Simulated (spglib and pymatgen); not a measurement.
Space group Pnma (No. 62); a = 9.0996 Å, b = 5.5476 Å, c = 11.0925 Å, α = β = γ = 90.00°

| atom | site | symmetry | x | y | z |
|---|---|---|---|---|---|
| Rb | 4c | .m. | 0.0302 | 0.2500 | 0.8261 |
| Rb | 4c | .m. | 0.1474 | 0.2500 | 0.4288 |
| Te | 4c | .m. | 0.2484 | 0.2500 | 0.1174 |

Task: Which lines does a powder of this crystal give with Cu Kα radiation (λ = 1.54184 Å)?

Result: Simulated powder pattern, Cu Kα, λ = 1.54184 Å (kinematic, ideal powder, no thermal factors, no anomalous dispersion; the 30 strongest lines at most, above 1 %, up to 2θ = 90°):

```csv
2θ (°),d (Å),I/Imax (%),hkl
17.88,4.962,9.1,(011)
18.74,4.736,13,(102)
19.51,4.550,8.7,(200)
20.39,4.356,9.3,(111)
24.72,3.602,53,(112)
25.32,3.518,40,(210)+(202)
26.01,3.426,18,(103)
26.58,3.353,100,(211)
29.02,3.077,56,(013)
30.55,2.926,14,(301)
30.67,2.915,28,(113)
31.17,2.869,9.3,(203)
32.27,2.774,49,(020)
32.28,2.773,16,(004)
33.68,2.661,34,(302)
34.66,2.588,17,(311)
35.21,2.549,22,(213)
41.91,2.156,10,(123)
45.04,2.013,9.3,(321)
45.48,1.994,9.6,(223)+(205)
46.30,1.961,11,(024)
47.34,1.920,42,(322)+(314)
48.51,1.877,7.5,(215)
51.99,1.759,8.1,(404)+(420)
53.64,1.709,21,(511)
53.80,1.704,12,(315)
54.17,1.693,13,(231)
55.57,1.654,8.7,(033)
61.09,1.517,8.4,(126)+(134)
73.51,1.288,8.0,(531)
```

The structure is the DFT-relaxed one (GGA, GGA+U or r2SCAN) of Materials Project entry mp-1397. Worked out with spglib and pymatgen to 0.01 Å.
